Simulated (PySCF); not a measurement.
Gas-phase reaction: GeO₂ + 4 OH = Ge(OH)₄ + O₂

Computed with PySCF (xtb for GFN2) and rigid-rotor harmonic-oscillator thermochemistry at 1 bar. † marks an energy on the PBE0/def2-TZVP geometry and frequencies; other levels use their own. MP2 freezes the core. 6-31G* has spherical d functions here. Open shells (unrestricted): OH (multiplicity 2, electronic degeneracy 4), O₂ (multiplicity 3); the rest are closed-shell singlets. GFN2 has no spin-polarisation term. Spin-orbit splitting is ignored; it lowers the true energy and changes the entropy of OH. Ge: all electrons, no relativistic terms. GeO₂, Ge(OH)₄: computed as isolated molecules; such fragments, hydroxides, amides, oligomers or adducts are transient or little studied in the gas. MP2 isn't extrapolated to the basis-set limit; its ΔH°(298 K) is -1109.7 kJ in def2-SVP and -1122.0 kJ in def2-TZVPP. The harmonic model lacks anharmonicity and excited electronic states, which grow with temperature; levels with a mode under 35 cm⁻¹ are left out. Internal rotation in Ge(OH)₄ is treated as a harmonic vibration of one conformer, which makes the entropy rough.

ΔH° and ΔS° at 298 K: GFN2-xTB -1182 kJ, -418 J/K; HF/6-31G* -788 kJ, -430 J/K; M06-2X/def2-TZVP† -1156 kJ, -423 J/K; MP2/def2-SVP† -1110 kJ, -423 J/K; PBE/def2-TZVP† -1085 kJ, -423 J/K; PBE0/def2-TZVP -1082 kJ, -423 J/K.

Task: With the heat capacities included, give log10 K (1 bar) at 800, 1200, 1400, 1600, 1800 K from GFN2-xTB, HF/6-31G*, M06-2X/def2-TZVP†, MP2/def2-SVP†, PBE/def2-TZVP†, PBE0/def2-TZVP.

Result: 
```
T (K)  GFN2-xTB  HF/6-31G*  M06-2X/def2-TZVP†  MP2/def2-SVP†  PBE/def2-TZVP†  PBE0/def2-TZVP
-----  --------  ---------  -----------------  -------------  --------------  --------------
800        55.4       29.0               53.3           50.4            48.8            48.5
1200       29.9       11.9               28.4           26.4            25.3            25.2
1400       22.7        7.1               21.3           19.6            18.7            18.5
1600       17.3        3.5               16.0           14.5            13.7            13.6
1800       13.2        0.8               11.9           10.6             9.9             9.8
```
